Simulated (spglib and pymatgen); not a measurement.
## CaAu5 in F-43m

```cif
data_Au20Ca4
_chemical_formula_sum 'Ca4 Au20'
_space_group_name_H-M_alt 'F-43m'
_space_group_IT_number 216
_space_group_name_Hall 'F -4 2 3'
_cell_length_a 7.79968
_cell_length_b 7.79968
_cell_length_c 7.79968
_cell_angle_alpha 90.000
_cell_angle_beta 90.000
_cell_angle_gamma 90.000
loop_
_atom_site_label
_atom_site_type_symbol
_atom_site_symmetry_multiplicity
_atom_site_Wyckoff_symbol
_atom_site_fract_x
_atom_site_fract_y
_atom_site_fract_z
_atom_site_occupancy
Ca1 Ca 4 a 0.00000 0.00000 0.00000 1
Au1 Au 16 e 0.37522 0.37522 0.37522 1
Au2 Au 4 d 0.75000 0.75000 0.75000 1
```

Question: Describe the stacking of atomic layers parallel to (111) and the surface mesh of an ideal cut.

Answer: Surface mesh 5.515 Å × 5.515 Å, angle 120.0°, area 26.34 Å². The stacking repeats (up to a lateral shift) every 4.503 Å. Layers (atoms within 0.1 Å grouped), per mesh:

| layer | height (Å) | atoms | gap to next (Å) |
|---|---|---|---|
| 1 | 0.00 | Ca | 0.57 |
| 2 | 0.57 | Au | 0.56 |
| 3 | 1.13 | Au | 1.69 |
| 4 | 2.81 | Au3 | 1.69 |

Structure: Materials Project mp-568920, relaxed with DFT. By spglib and pymatgen, symprec 0.01 Å.
